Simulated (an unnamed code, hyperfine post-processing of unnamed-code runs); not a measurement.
# LiFeF4: isotropic lines and sites in a paramagnetic 7Li spectrum

Calculated values: DFT, r2SCAN, plane-wave PAW, default files (PAW set soft_2), collinear spin, scalar-relativistic (unnamed code), contact and point-dipole shifts scaled to 320 K with Θ = 0 K (a pure Curie law); spin-only moments, above the ordering temperature.

```xyz
12
Lattice="0.0000 6.1579 0.0000 -2.7639 0.0000 4.7258 5.3814 -1.5395 0.0000" Properties=species:S:1:pos:R:3 pbc="T T T"
Fe    0.0000    0.0000    0.0000
Fe    0.0000    3.0790    0.0000
F     3.8391    1.5395    1.0762
F     3.8391    4.6184    1.0762
F     0.5872    1.5395    1.1248
F     0.5872    4.6184    1.1248
F    -1.2216    0.0000    3.6496
F    -1.2216    3.0790    3.6496
F     2.0303    0.0000    3.6010
F     2.0303    3.0790    3.6010
Li   -1.3819    1.5395    2.3629
Li   -1.3819    4.6184    2.3629
```

7Li MAS at 7.05 T (116.7 MHz), 60 kHz, 320 K; contact and dipolar shift alone, no orbital or quadrupolar part; lines under 1.5 % of the strongest are left out. Lines of the NMR spectrum (strongest = 100):

```
position (ppm)  intensity
       -2174.7        5.5
       -1660.4         20
       -1146.1         52
        -631.8        100
        -117.5         81
         396.8         68
         911.1         36
        1425.4         40
        1939.6         50
        2453.9         35
        2968.2         18
        3482.5        6.6
        3996.8        1.9
```

Q: Find the isotropic shifts among the lines and assign them to the Li sites.

Sidebands are spaced by 514 ppm (the spinning rate over the resonance of 116.7 MHz). An isotropic line need not be the tallest: it is the area-weighted centre of its own family of sidebands, and the one that stays put when the rate is changed. Isotropic shifts: 397 ppm for atom 11 and the 1 atom equivalent to it (4 Fe through links of 93° (4) and 107° (4)), reduced anisotropy 2887 ppm.

Measured cost of this study's runs, whether or not they are used above (unnamed code, LiFeF4, 12 atoms), all on 4 threads of Arm Neoverse V1, shared host:

| run | level | k-mesh | cutoff | runs | wall time |
| --- | --- | --- | --- | --- | --- |
| relaxation of atoms and fields at the nuclei | r2SCAN, spin-polarised | 3×4×4 | 500 eV | 1 | 79 s |
| SCF and fields at the nuclei | r2SCAN, spin-polarised | 4×5×5 | 500 eV | 2 | 49 to 59 s each |
| SCF and fields at the nuclei | PBEsol+U, spin-polarised | 4×5×5 | 420 eV | 2 | 20 to 26 s each |
| SCF and fields at the nuclei (altered settings) | r2SCAN, spin-polarised | 4×5×5 | 500 eV | 1 | 60 s |
| SCF and fields at the nuclei (altered settings) | r2SCAN+D3(BJ), spin-polarised | 4×5×5 | 1060 eV | 1 | 2.8 min |

[Logs are printed without paths, hosts, clocks, repeated set-up lines and the standing remarks that a program may print on its own settings, such as how far it seeks lower states.]

[Hosts, paths, dates, database ids (printed as entryN), source tags and the programs' standing remarks are cut or masked in the printed files.]
